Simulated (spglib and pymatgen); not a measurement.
An unreduced description of a crystal follows.

```xyz
24
Lattice="-4.8740 4.8740 -3.0792 0.0000 9.7480 0.0000 4.8740 4.8740 -3.0792" Properties=species:S:1:pos:R:3 pbc="T T T"
Ni     1.8826    13.2697    -4.0204
Ni     0.9776     3.5217    -1.6922
Ni     0.2136    11.6006    -3.2318
Ni     0.2136     7.6316    -3.2318
Ni     2.6467    11.6006    -2.4808
Ni     2.6467     7.6316    -2.4808
Ni     0.2136    16.4746    -5.5600
Ni    -2.2273    11.6006    -3.2318
Ni     0.2136    12.5056    -5.5600
Ni     1.8826    15.7105    -4.0204
Ni     0.9776     5.9626    -1.6922
Ni    -1.0069     9.6161    -2.0865
Ni    -2.2273     7.6316    -3.2318
Ni     1.8826     8.3957    -4.7714
Ni     0.9776     8.3957    -0.9412
Ni     3.8671     9.6161    -3.6261
Ni     0.9776    10.8365    -0.9412
Ni     1.8826    10.8366    -4.7714
Pr    -1.0069    14.4901    -3.6261
Pr    -1.0069     9.6161    -5.1657
Si    -3.4439     9.6161    -2.8563
Si     1.4301     9.6161    -2.8563
Si    -1.0069     2.3051    -1.3167
Si    -1.0069     7.1791    -1.3167
```

What is the symmetry of this crystal? Give space group, standard cell and sites.

Tetragonal, point group 4/mmm, Pearson symbol tI48; the primitive cell holds 24 atoms. Sites, in one of the equivalent choices of origin:

Space group I4₁/amd, origin choice 1 (No. 141); a = 9.748 Å, b = 9.748 Å, c = 6.158 Å, α = 90.00°, β = 90.00°, γ = 90.00°

```tsv
atom	site	symmetry	x	y	z
Pr	4b	-4m2	0.0000	0.0000	0.5000
Si	8c	.2/m.	0.0000	0.2500	0.1250
Ni	4a	-4m2	0.0000	0.0000	0.0000
Ni	32i	1	0.2036	0.1252	0.1860
```

Structure: Materials Project mp-1190679, relaxed with DFT. By spglib and pymatgen, symprec 0.01 Å.
